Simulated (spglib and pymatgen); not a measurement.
**CsSc(SO4)2 structure problem**

A powder of CsSc(SO₄)₂ is trigonal.

Simulated powder pattern, Cu Kα, λ = 1.54184 Å (kinematic, ideal powder, no thermal factors, no anomalous dispersion; the 18 strongest lines at most, above 1 %, up to 2θ = 90°):

```tsv
2θ (°)	I/Imax (%)
19.54	46
21.98	79
28.11	100
30.22	13
34.18	41
35.69	15
39.93	14
41.01	10
44.82	31
45.51	20
53.34	9.0
54.15	14
54.42	8.1
57.55	23
58.12	12
61.19	7.6
69.18	8.8
78.98	9.7
```

Q: Assign Miller indices and find the cell.

A: Centring P, a = b = 5.2468 Å, c = 8.8716 Å, α = β = 90.00°, γ = 120.00°. Lines: 19.54° (1 0 -1 0), 21.98° (1 0 -1 1)+(0 1 -1 1), 28.11° (0 1 -1 2)+(1 0 -1 2), 30.22° (0003), 34.18° (1 1 -2 0), 35.69° (1 1 -2 1), 39.93° (1 1 -2 2), 41.01° (0 2 -2 1)+(2 0 -2 1), 44.82° (0 2 -2 2)+(2 0 -2 2), 45.51° (1 0 -1 4)+(0 1 -1 4), 53.34° (2 1 -3 0), 54.15° (1 1 -2 4), 54.42° (2 1 -3 1)+(1 2 -3 1), 57.55° (1 2 -3 2)+(2 1 -3 2), 58.12° (0 2 -2 4)+(2 0 -2 4), 61.19° (3 0 -3 0), 69.18° (2 1 -3 4)+(1 2 -3 4), 78.98° (3 1 -4 2)+(1 3 -4 2). The structure behind the pattern has space group P321 (No. 150); the lines alone need not fix it.

Structure: Materials Project mp-1213159, relaxed with DFT. By spglib and pymatgen, symprec 0.01 Å.
